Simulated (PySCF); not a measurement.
The group X on SiH2(OH)-X is varied. All species are isolated molecules in the gas phase. One relaxed conformer stands for each flexible species; it need not be the lowest. Strings in code marks are SMILES.

Quantity: electronic energy of isomers of CH6O2Si relative to `CO[SiH2]O` (C–O–Si–O torsion -164°, O–Si–O–H torsion 56°), in kJ/mol.

Case: `OC[SiH2]O`. Geometry of `OC[SiH2]O` (neutral, multiplicity 1, Å):

```xyz
10

O      1.3162     1.0347     0.4327
C      0.7678     0.1685    -0.5683
Si    -0.7644    -0.6688     0.1389
O     -1.8241     0.4862     0.6419
H      1.7031     0.4882     1.1217
H      0.4920     0.8128    -1.4074
H      1.5171    -0.5383    -0.9485
H     -0.3057    -1.5131     1.2833
H     -1.4803    -1.5144    -0.8486
H     -1.4215     1.2441     1.0722
```

Q: Give the electronic energy of isomers of CH6O2Si relative to `CO[SiH2]O` (C–O–Si–O torsion -164°, O–Si–O–H torsion 56°) at the level PBE0-D4/def2-TZVP (PySCF).

A: 116.4 kJ/mol.
